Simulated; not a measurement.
Subject: the formation energy of AlP (wurtzite, P6₃mc) from the elements. Reaction: P (black phosphorus) + Al (fcc) → AlP (wurtzite). Negative: the products are lower in energy. The value is per atom of the solid.

AlP (wurtzite, P6₃mc), 4 atoms in the cell, strained: lattice held at the given values; this is a cell whose start was taken from, or built on, an entry of a structure database, and that this text hasn't matched to a measured one, k-point mesh 9×9×5 on the run's own vectors.
```yaml
crystal:
  lattice:
    - [3.86348, 0.00000, 0.00000]
    - [-1.93174, 3.34587, 0.00000]
    - [0.00000, 0.00000, 6.34144]
  atoms:
    - { symbol: Al, position: [0.33333, 0.66667, 0.00007] }
    - { symbol: Al, position: [0.66667, 0.33333, 0.50007] }
    - { symbol: P, position: [0.33333, 0.66667, 0.37493] }
    - { symbol: P, position: [0.66667, 0.33333, 0.87493] }
```

P (black phosphorus, Cmce), 4 atoms in the cell, k-point mesh 10×8×10 on the run's own vectors. Conventional cell: a = 3.3232 Å, b = 10.1915 Å, c = 4.1583 Å, α = β = γ = 90.00°.

Al (fcc, Fm-3m), 1 atom in the cell, k-point mesh 26×26×26 on the run's own vectors. Conventional cell: a = 3.983 Å, b = 3.983 Å, c = 3.983 Å, α = 90.00°, β = 90.00°, γ = 90.00°.

Plane-wave PAW calculations with the program, its PAW set soft_1, cutoff 420 eV. The structures are at rest with PBE+D3(BJ), within the held lattices; other levels are single points on them. HSE06 runs on coarser k-point meshes, mended by the PBE difference between the two meshes. Some cells are metallic or hold partly filled levels, where a hybrid on a coarse mesh is less sure. Neutral cells; Fermi-Dirac smearing of at most 0.10 eV in the solids, energies taken to zero width. The lattices are those relaxed with PBE+D3(BJ) or held as stated, so at other levels the solids can be strained, which adds to the spread. A dispersion term (D3(BJ), or D4 for r2SCAN) was computed beside these levels and is taken off wherever the name lacks it. Space groups of crystals are read within 0.01 Å. Nuclei at rest; no vibrational terms.

What is the computed value (PBE)?

-0.65 eV/atom, for P (black phosphorus) + Al (fcc) → AlP (wurtzite).

What do the other levels give, and how wide is the spread?


```csv
Method,value (eV/atom),less PBE
HSE06,-0.76,-0.11
```

The levels shown span 0.11 eV/atom, from HSE06 (-0.76) to PBE (-0.65).
